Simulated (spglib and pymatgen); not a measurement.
Simulated powder pattern, Cu Kα, λ = 1.54184 Å (kinematic, ideal powder, no thermal factors, no anomalous dispersion; the 14 strongest lines at most, above 1 %, up to 2θ = 90°):

```csv
2θ (°),I/Imax (%)
22.41,53
26.61,31
28.53,100
36.58,37
40.79,9.9
45.87,13
47.04,12
48.12,15
49.37,17
56.90,8.0
59.06,12
66.78,9.5
66.88,9.3
71.51,7.9
```

To which candidate does the pattern belong?
(A) Li3VS4, P-43m (No. 215), a = b = c = 5.9331 Å, α = β = γ = 90.00°
(B) VBiO4, I4₁/a, origin choice 1 (No. 88), a = b = 5.1221 Å, c = 11.5921 Å, α = β = γ = 90.00°
(C) VSO5, P4/n, origin choice 1 (No. 85), a = b = 6.2565 Å, c = 3.9670 Å, α = β = γ = 90.00°
(D) Al(VS2)4, F-43m (No. 216), a = b = c = 9.7125 Å, α = β = γ = 90.00°

C, VSO5, P4/n, origin choice 1 (No. 85), a = b = 6.2565 Å, c = 3.9670 Å, α = β = γ = 90.00°

Other candidates: VBiO4, DFT-relaxed, Materials Project mp-23044; Li3VS4, DFT-relaxed, Materials Project mp-760375; Al(VS2)4, DFT-relaxed, Materials Project mp-1103718.

Coordinates from mp-19277 of the Materials Project (computed, not measured). Worked out with spglib and pymatgen to 0.01 Å.
